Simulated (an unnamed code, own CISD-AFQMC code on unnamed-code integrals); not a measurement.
CH4Si, SMILES `C=[SiH2]` (excited triplet) (charge 0, multiplicity 3). This triplet is an excited state, 1.67 eV above the relaxed singlet at the level composite: frozen-core CCSD(T) with HF/cc-pVQZ and the correlation energy extrapolated as X^-3 from cc-pVTZ and cc-pVQZ, plus CCSDT(Q) minus CCSD(T) in cc-pVDZ // B3LYP-D3(BJ)/def2-TZVP (unnamed code).

Cartesian coordinates (Å):
SMILES: [SiH2]=C
```xyz
6

C     -0.9374     0.0312    -0.0256
Si     0.8683     0.1275    -0.3904
H     -1.3185    -0.2980     0.9377
H     -1.7028     0.2949    -0.7460
H      1.5657     1.0763     0.5227
H      1.5268    -1.2039    -0.2709
```
Charge 0, spin multiplicity 3.

Frozen-core correlation energies in cc-pVDZ at a geometry from B3LYP-D3(BJ)/def2-TZVP, on an HF energy of -329.04284 Ha (<S^2> = 2.01). Wave-function levels are from the unnamed code, the walk from an own CISD-AFQMC code on the unnamed code integrals (time step 0.005/Ha, trial state from CCSD amplitudes, largest double 0.03).

```json
[
 {"level": "MP2", "correlation energy (mHa)": "-201.5"},
 {"level": "CCSD", "correlation energy (mHa)": "-240.8"},
 {"level": "CCSD(T)", "correlation energy (mHa)": "-246.5"},
 {"level": "CCSDT(Q)", "correlation energy (mHa)": "-247.8"}
]
```

Question: What correlation energy does phaseless AFQMC give, and where does it lie among these levels?

Answer: -247.4 ± 0.2 mHa (one standard error). AFQMC minus each level: MP2 -45.9 mHa, CCSD -6.6 mHa, CCSD(T) -1.0 mHa, CCSDT(Q) +0.3 mHa.
